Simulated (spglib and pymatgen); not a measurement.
This cell was written in a non-standard basis with a shifted origin.

```
CELL_PARAMETERS angstrom
     -6.70586     2.99134    -3.32494
     -9.04443   -10.02388   -10.31781
    -12.01915    -7.37150    -1.93203
ATOMIC_POSITIONS crystal
  Bi 0.34408 0.01862 0.79353
  Bi 0.42888 0.01862 0.20873
  Bi 0.67943 0.76492 0.17939
  Bi 0.14826 0.51862 0.79353
  Bi 0.23306 0.51862 0.20873
  Bi 0.67943 0.27232 0.67199
  Bi 0.54859 0.77232 0.67199
  Bi 0.54859 0.26492 0.17939
  Bi 0.02855 0.27232 0.82287
  Bi 0.89771 0.77232 0.82287
  Bi 0.02855 0.76492 0.33027
  Bi 0.89771 0.26492 0.33027
  Lu 0.15618 0.83626 0.87377
  Lu 0.54040 0.33626 0.87377
  Lu 0.25971 0.51862 0.96622
  Lu 0.92750 0.51862 0.46803
  Lu 0.42096 0.33626 0.49321
  Lu 0.31743 0.01862 0.03604
  Lu 0.03674 0.20098 0.12849
  Lu 0.77725 0.01862 0.24026
  Lu 0.21584 0.01862 0.46803
  Lu 0.64964 0.01862 0.53423
  Lu 0.54040 0.70098 0.50905
  Lu 0.03674 0.83626 0.49321
  Lu 0.42096 0.70098 0.12849
  Lu 0.82163 0.51862 0.24026
  Lu 0.15618 0.20098 0.50905
  Lu 0.68989 0.51862 0.03604
  Lu 0.36130 0.51862 0.53423
  Lu 0.88725 0.01862 0.96622
  Lu 0.75551 0.01862 0.76200
  Lu 0.79989 0.51862 0.76200
```

Q: Reduce this cell to its standard setting and name the space group.

A: Orthorhombic, point group mmm, Pearson symbol oP32; the primitive cell holds 32 atoms. Sites, in one of the equivalent choices of origin:

Space group Pnma (No. 62); a = 8.061 Å, b = 9.285 Å, c = 11.729 Å, α = 90.00°, β = 90.00°, γ = 90.00°

```
atom  site  symmetry       x       y       z
----  ----  --------  ------  ------  ------
Lu      4c       .m.  0.0222  0.2500  0.5109
Lu      4c       .m.  0.3558  0.2500  0.2831
Lu      4c       .m.  0.1862  0.2500  0.7849
Lu      8d         1  0.1921  0.0676  0.0597
Bi      4c       .m.  0.0979  0.7500  0.0424
Bi      8d         1  0.0654  0.0037  0.3254
```

Structure: Materials Project mp-1210607, relaxed with DFT. Worked out with spglib and pymatgen to 0.01 Å.
